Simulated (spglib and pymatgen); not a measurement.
**Rb₃ScH₆O₆ structure problem**

A powder of Rb3ScH6O6 is trigonal.

Simulated powder pattern, Cu Kα, λ = 1.54184 Å (kinematic, ideal powder, no thermal factors, no anomalous dispersion; the 18 strongest lines at most, above 1 %, up to 2θ = 90°):

```
2θ (°)  I/Imax (%)
------  ----------
17.56           45
24.73           17
26.71           65
27.59          100
33.16           65
35.55           14
35.79           37
38.78           62
42.27           10
48.75           15
49.33           13
50.52           24
50.71           12
51.04           10
55.62           13
61.22           16
73.73           12
74.15          9.8
```

Assign Miller indices and find the cell.

Centring R, a = b = 11.5619 Å, c = 11.6983 Å, α = β = 90.00°, γ = 120.00°. Lines: 17.56° (0 1 -1 2), 24.73° (2 1 -3 1), 26.71° (3 0 -3 0), 27.59° (1 1 -2 3), 33.16° (1 3 -4 1), 35.55° (0 2 -2 4), 35.79° (3 1 -4 2), 38.78° (2 2 -4 3), 42.27° (2 3 -5 2), 48.75° (2 4 -6 1), 49.33° (1 1 -2 6), 50.52° (3 2 -5 4), 50.71° (4 2 -6 2), 51.04° (3 1 -4 5), 55.62° (0 5 -5 4), 61.22° (1 6 -7 1), 73.73° (3 5 -8 4), 74.15° (6 1 -7 5). The structure behind the pattern has space group R-3c, hexagonal axes (No. 167); the lines alone need not fix it.

Coordinates from mp-541483 of the Materials Project (computed, not measured). By spglib and pymatgen, symprec 0.01 Å.
